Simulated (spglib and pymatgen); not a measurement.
Ba$_{4}$Nd$_{2}$Cd$_{3}$Se$_{10}$: one structure

```cif
data_Ba16Cd12Nd8Se40
_chemical_formula_sum 'Ba16 Nd8 Cd12 Se40'
_space_group_name_H-M_alt 'Cmc21'
_space_group_IT_number 36
_space_group_name_Hall 'C 2c -2'
_cell_length_a 4.40246
_cell_length_b 19.19959
_cell_length_c 28.05450
_cell_angle_alpha 90.000
_cell_angle_beta 90.000
_cell_angle_gamma 90.000
loop_
_atom_site_label
_atom_site_type_symbol
_atom_site_symmetry_multiplicity
_atom_site_Wyckoff_symbol
_atom_site_fract_x
_atom_site_fract_y
_atom_site_fract_z
_atom_site_occupancy
Ba1 Ba 4 a 0.00000 0.59420 0.16110 1
Ba2 Ba 4 a 0.00000 0.57510 0.34240 1
Ba3 Ba 4 a 0.00000 0.16590 0.89040 1
Ba4 Ba 4 a 0.00000 0.16560 0.60780 1
Nd1 Nd 4 a 0.00000 0.50300 0.00030 1
Nd2 Nd 4 a 0.00000 0.08250 0.74620 1
Cd1 Cd 4 a 0.00000 0.21470 0.26860 1
Cd2 Cd 4 a 0.00000 0.15570 0.03870 1
Cd3 Cd 4 a 0.00000 0.14820 0.45480 1
Se1 Se 4 a 0.00000 0.42080 0.17540 1
Se2 Se 4 a 0.00000 0.40750 0.31830 1
Se3 Se 4 a 0.00000 0.34600 0.00980 1
Se4 Se 4 a 0.00000 0.34360 0.48150 1
Se5 Se 4 a 0.00000 0.23730 0.73070 1
Se6 Se 4 a 0.00000 0.20990 0.12270 1
Se7 Se 4 a 0.00000 0.20670 0.36840 1
Se8 Se 4 a 0.00000 0.07190 0.25230 1
Se9 Se 4 a 0.00000 0.01540 0.07030 1
Se10 Se 4 a 0.00000 0.00960 0.42600 1
```

Question: Treat the ions as point charges Ba +2, Nd +3, Cd +2, Se -2: what are the Madelung potentials and the lattice sum per formula unit?

Answer: Ewald energy -340.64 eV per Ba4Nd2Cd3Se10 (-32867 kJ/mol). Potentials: Ba (4a at 0.000, 0.594, 0.161) -16.75 V, Ba (4a at 0.000, 0.575, 0.342) -13.30 V, Ba (4a at 0.000, 0.166, 0.890) -14.56 V, Ba (4a at 0.000, 0.166, 0.608) -17.55 V, Nd (4a at 0.000, 0.503, 0.000) -19.42 V, Nd (4a at 0.000, 0.083, 0.746) -24.63 V, Cd (4a at 0.000, 0.215, 0.269) -19.36 V, Cd (4a at 0.000, 0.156, 0.039) -16.18 V, Cd (4a at 0.000, 0.148, 0.455) -14.80 V, Se (4a at 0.000, 0.421, 0.175) 13.26 V, Se (4a at 0.000, 0.407, 0.318) 15.93 V, Se (4a at 0.000, 0.346, 0.010) 18.17 V, Se (4a at 0.000, 0.344, 0.482) 18.56 V, Se (4a at 0.000, 0.237, 0.731) 13.46 V, Se (4a at 0.000, 0.210, 0.123) 13.03 V, Se (4a at 0.000, 0.207, 0.368) 17.45 V, Se (4a at 0.000, 0.072, 0.252) 15.54 V, Se (4a at 0.000, 0.015, 0.070) 17.28 V, Se (4a at 0.000, 0.010, 0.426) 19.41 V (zero of potential: the cell average). This is the point-charge term alone, without repulsion, polarisation or covalency.

The structure is the DFT-relaxed one (GGA, GGA+U or r2SCAN) of Materials Project entry mp-10409. By spglib and pymatgen, symprec 0.01 Å.
